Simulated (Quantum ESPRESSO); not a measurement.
```yaml
crystal:
  lattice:
    - [1.94430, 1.12254, 6.96590]
    - [-1.94430, 1.12254, 6.96590]
    - [0.00000, -2.24508, 6.96590]
  atoms:
    - { symbol: N, position: [0.50000, 0.50000, 0.50000] }
    - { symbol: Cl, position: [0.00000, 0.00000, 0.00000] }
    - { symbol: Sr, position: [0.23050, 0.23050, 0.23050] }
    - { symbol: Sr, position: [0.76950, 0.76950, 0.76950] }
```
The cell was made here from an entry of the Crystallography Open Database (unchecked): atoms relaxed with PBE in the measured cell (PBE without dispersion, pw.x of a modified build of Quantum ESPRESSO, symmetry kept).  Stability against distortions was not tested.

A lattice sum over point charges, one formal value an element (Sr +2, N -3, Cl -1), with no Sternheimer factor, costs far less than a self-consistent run. Taken along the main axis of each site's self-consistent tensor, it gives:

```csv
site,"V along that axis, point charges (a.u.)"
N (atom 1),-0.001
Cl (atom 2),0.007
"Sr (atoms 3, 4)",0.010
```

Question: How do the values of PBE PAW (JTH datasets; density from pw.x of Quantum ESPRESSO, gradients reconstructed from it by a script) compare?

Answer: 
```json
[
 {"site": "N", "Vzz, PAW (a.u.)": "0.095", "PAW over point charges": "–"},
 {"site": "Cl", "Vzz, PAW (a.u.)": "0.168", "PAW over point charges": "24"},
 {"site": "Sr", "Vzz, PAW (a.u.)": "0.312", "PAW over point charges": "33"}
]
```
  Cores are frozen. Against all-electron runs on small test molecules, this scheme's |Vzz| missed by under 1 % on N, −3 to −9 % on Cl. Sr had no test against all-electron runs.
